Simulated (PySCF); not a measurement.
Gas-phase reaction: 2 TiOCl2 + O2 ⇌ 2 TiO2 + 2 Cl2

Method: PySCF energies plus ideal-gas RRHO corrections (1 bar). The comparison is the NASA 1993 polynomial table, which mixes measured and estimated data. After a fit of one offset per element over all species, the range-separated, M06-2X, PBE0/def2-QZVP and CCSD(T)/def2-TZVPP enthalpies, where run, lie to one side of the table for TiOCl2 (-50 kJ/mol): a fault of the table's entry, another state or a shared error of the levels is possible; this was not checked at source. † marks an energy on the PBE0/def2-TZVP geometry and frequencies; other levels use their own. Open shells (unrestricted): O2 (multiplicity 3); the rest are closed-shell singlets. For this reaction the table lies outside the span of B3LYP, CCSD(T), M06-2X, MP2, PBE0, r2SCAN, ωB97M-V, ωB97X-V in their largest bases here; which side is off was not settled. The table's entry may be an old estimate for TiOCl2, TiO2 (not checked at source).

| level | ΔH°(298 K), kJ |
|---|---|
| table | 480.2 |
| BLYP/def2-TZVP† | … |
| HF/def2-TZVP† | … |
| M06-2X/def2-TZVP† | 668.5 |
| PBE0/def2-TZVP | 631.6 |
| LDA/def2-TZVP† | … |
| ωB97M-V/def2-TZVP† | 625.1 |
| ωB97X-V/def2-TZVP† | … |

Task: Some entries are withheld; supply them.

Result: 
- BLYP/def2-TZVP†, ΔH°(298 K), kJ: 548.2
- HF/def2-TZVP†, ΔH°(298 K), kJ: 889.4
- LDA/def2-TZVP†, ΔH°(298 K), kJ: 547.8
- ωB97X-V/def2-TZVP†, ΔH°(298 K), kJ: 645.9
